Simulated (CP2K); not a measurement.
Band structure of AlAu2 (P1, 3 atoms in the cell).

```
CELL_PARAMETERS angstrom
      4.99397     0.00000     0.00000
      2.75611     4.16457     0.00000
     -3.87504    -2.08229     2.36388
ATOMIC_POSITIONS crystal
  Al 0.01331 0.00681 0.01482
  Au 0.66123 0.67539 0.02523
  Au 0.32546 0.31779 0.95994
```

Method of the run: LDA (Pade form), GPW, DZVP-MOLOPT-SR-GTH basis, GTH-PADE potentials (GTH_POTENTIALS) in CP2K 2026.2.

Settings: CUTOFF = 500 Ry; REL_CUTOFF = 60 Ry; SMEAR/METHOD = GAUSSIAN; SIGMA = 0.1 eV; KPOINTS/SCHEME = MONKHORST-PACK 6 6 8; GAMMA_CENTERED = T; XC_FUNCTIONAL = PADE; Al/BASIS_SET = DZVP-MOLOPT-SR-GTH-q3; Al/POTENTIAL = GTH-PADE-q3; Au/BASIS_SET = DZVP-MOLOPT-SR-GTH-q11; Au/POTENTIAL = GTH-PADE-q11; METHOD = GPW; EPS_DEFAULT = 1e-10; EXTRAPOLATION = USE_GUESS.

The starting cell comes from a database of computed structures (which also holds hypothetical and non-ambient phases and stackings), without a prior relaxation at this level. Its atoms were displaced at random from the sites of space group no. 139. Spin-orbit coupling is off. Values carry the incompleteness of an atom-centred basis.

Levels in eV from the Fermi level, bands 10 to 15:
| point | 10 | 11 | 12 | 13 | 14 | 15 |
|---|---|---|---|---|---|---|
| Γ | -4.78 | -3.63 | -1.23 | 0.99 | 5.79 | 5.84 |
| X | -3.58 | -2.95 | -1.41 | 0.71 | 0.99 | 1.91 |
| Y | -3.55 | -2.35 | -1.73 | -0.69 | 0.78 | 2.53 |
| S | -4.03 | -3.47 | -3.34 | -3.03 | 4.43 | 5.67 |
| Z | -3.69 | -3.44 | -3.06 | 2.86 | 2.92 | 7.03 |
| S1 | -4.03 | -3.47 | -3.34 | -3.03 | 4.43 | 5.67 |
| N | -3.41 | -3.27 | -3.24 | -2.06 | 1.56 | 7.51 |
| P | -3.56 | -1.42 | -1.28 | -1.19 | 0.91 | 2.24 |
| Y1 | -3.60 | -2.31 | -1.71 | -0.76 | 0.80 | 2.53 |

Bands cross the Fermi level along this path, so the cell is metallic at this level.

Higher empty bands are left out: an atom-centred basis made for the valence describes them poorly.
